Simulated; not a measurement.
Input and output of a self-consistent single point for KF (I4mm, 2 atoms in the cell) (unnamed code).

Method of the run: PBE (plane waves, PAW; the unnamed code).

The change in words: lattice scaled by 0.98; kpoints.mp_grid.grid: 8 8 8 → 17 17 17. Reference geometry:
```xyz
2
Lattice="0.0000 2.6884 2.6884 2.6884 0.0000 2.6884 2.6884 2.6884 0.0000" Properties=species:S:1:pos:R:3 pbc="T T T"
K      0.0000     0.0000     0.0500
F      2.6884     2.6884     2.6884
```

Reference input (self-consistent single point, DFT, PBE, plane waves, default PAW files): basis.ecutwfc = 30.9 Ry; kpoints.mp_grid.grid = 8 8 8; hamiltonian.xc = pbe; hamiltonian.pseudopotentials = {kind: paw} (the program's default PAW files); scf.occupations.method = fermi_dirac; scf.occupations.width = 0.0037 Ry. This run's input differs from it in these lines:

Input for the unnamed code:
```diff
@@ -2,5 +2,5 @@
   lattice:
-    - [0.000000, 2.688375, 2.688375]
-    - [2.688375, 0.000000, 2.688375]
-    - [2.688375, 2.688375, 0.000000]
+    - [0.000000, 2.634608, 2.634608]
+    - [2.634608, 0.000000, 2.634608]
+    - [2.634608, 2.634608, 0.000000]
   atoms:
@@ -11,3 +11,3 @@
 kpoints:
-  mp_grid: { grid: [8, 8, 8] }
+  mp_grid: { grid: [17, 17, 17] }
 hamiltonian:
```

The program printed (abridged):

```
SCF iter   1: F=—  HF=-2348.772508 eV  |F-HF|=—  |Δ(HF+E_count)|=         —  Δρ=6.73e-4  dr2=7.86e-5  ethr=1.77e-3  ⟨swp⟩=6.1  Hψ=31754  notcnv=0
all-band conjugate gradients solve this SCF's bands
preconditioner: auto → none
SCF iter   2: F=—  HF=-2348.772489 eV  |F-HF|=—  |Δ(HF+E_count)|=   1.95e-5  Δρ=1.10e-3  dr2=3.34e-4  ethr=4.91e-7  ⟨swp⟩=2.1  Hψ=11445  notcnv=0
SCF iter   3: F=—  HF=-2348.772433 eV  |F-HF|=—  |Δ(HF+E_count)|=   5.53e-5  Δρ=4.77e-4  dr2=6.94e-5  ethr=4.91e-7  ⟨swp⟩=2.0  Hψ=7695  notcnv=0
SCF iter   4: F=—  HF=-2348.772457 eV  |F-HF|=—  |Δ(HF+E_count)|=   2.37e-5  Δρ=1.96e-4  dr2=9.08e-6  ethr=4.34e-7  ⟨swp⟩=2.0  Hψ=7695  notcnv=0
SCF iter   5: F=—  HF=-2348.772459 eV  |F-HF|=—  |Δ(HF+E_count)|=   2.15e-6  Δρ=1.40e-4  dr2=5.26e-6  ethr=5.68e-8  ⟨swp⟩=1.0  Hψ=4860  notcnv=0
SCF iter   6: F=—  HF=-2348.772458 eV  |F-HF|=—  |Δ(HF+E_count)|=   8.43e-7  Δρ=7.73e-5  dr2=1.66e-6  ethr=3.29e-8  ⟨swp⟩=1.0  Hψ=4860  notcnv=0
SCF iter   7: F=-2348.772458 eV  HF=-2348.772458 eV  |F-HF|=1.50e-8  |Δ(HF+E_count)|=   4.04e-7  Δρ=8.12e-6  dr2=1.87e-8  ethr=6.25e-10  ⟨swp⟩=3.0  Hψ=18257  notcnv=0
SCF 1 converged in 7 iterations: F = -2348.772458 eV  dr2 = 1.87e-8
Free energy (F): -2348.772458 eV
Internal energy: -2348.772458 eV  (E = F + TS)
E sigma→0 (E₀):  -2348.772458 eV
Fermi energy:    5.108144 eV
--- Forces (eV/Å), atoms counted from 1 ---
  atom   1  K      0.00000000     0.00000000    -0.09607111
  atom   2  F      0.00000000     0.00000000     0.09607141
--- Stress (GPa, compression-positive) ---
        3.016196       0.000000       0.000000
        0.000000       3.016196       0.000000
        0.000000       0.000000       3.167249
  P = ⅓ Tr σ = 3.0665 GPa (30.665 kbar)
  The stress holds the Pulay correction. Without it, at fixed plane waves, as pw.x and ABINIT print it: P = 2.7545 GPa
```

The run converged in 7 iterations. Against the reference run the free energy rises by 13.3 meV/atom, the pressure goes from 0.79 to 3.07 GPa, the largest force goes from 0.073 to 0.096 eV/Å and the gap on the mesh goes from 6.086 to 6.410 eV.

The starting cell has typed, rounded lattice constants, without a prior relaxation at this level. Its lattice was rescaled by up to half a per cent. One atom was moved a little off its site on purpose. For this run, on top of that: lattice scaled by 0.98. With a pressure of about 3 GPa the cell is away from its equilibrium volume at this level. The unnamed code's pressure includes its estimate of the finite-basis (Pulay) stress.
